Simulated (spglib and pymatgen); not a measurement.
Film: Hf2Zn, I4/mmm (No. 139), a = b = 3.2245 Å, c = 11.2033 Å, α = β = γ = 90.00°.

Substrate: Si, Fd-3m, origin choice 1 (No. 227), a = b = c = 5.4437 Å, α = β = γ = 90.00°; face (110).

Task: How well do low-index faces of Hf2Zn match Si (110)? Give a small common cell within about 3 % in length and 1 % in angle.

Result: Several could match; the one computed here: lattice matching after Zur and McGill, cells up to 250 Å², about 3 % in length and 1 % in angle, strain as put on the film; geometry alone, chemistry at the interface ignored.

```
film face  film meshes  substrate meshes  area (Å²)  side 1 (Å)  side 2 (Å)  angle (°)  strain 1 (%)  strain 2 (%)
---------  -----------  ----------------  ---------  ----------  ----------  ---------  ------------  ------------
(001)               20                10      209.5       12.77       16.78       78.0          -1.0          +2.0
(100)                3                 5      104.8        9.43       11.55       74.2          -2.5          -0.9
(110)             none                 –          –           –           –          –             –             –
(101)               10                 9      188.6       11.55       16.33       90.0          -0.9          +1.3
```

Si: Coordinates from mp-149 of the Materials Project (computed, not measured).

Structure: Materials Project mp-1014231, relaxed with DFT. (spglib and pymatgen; tolerance 0.01 Å.)
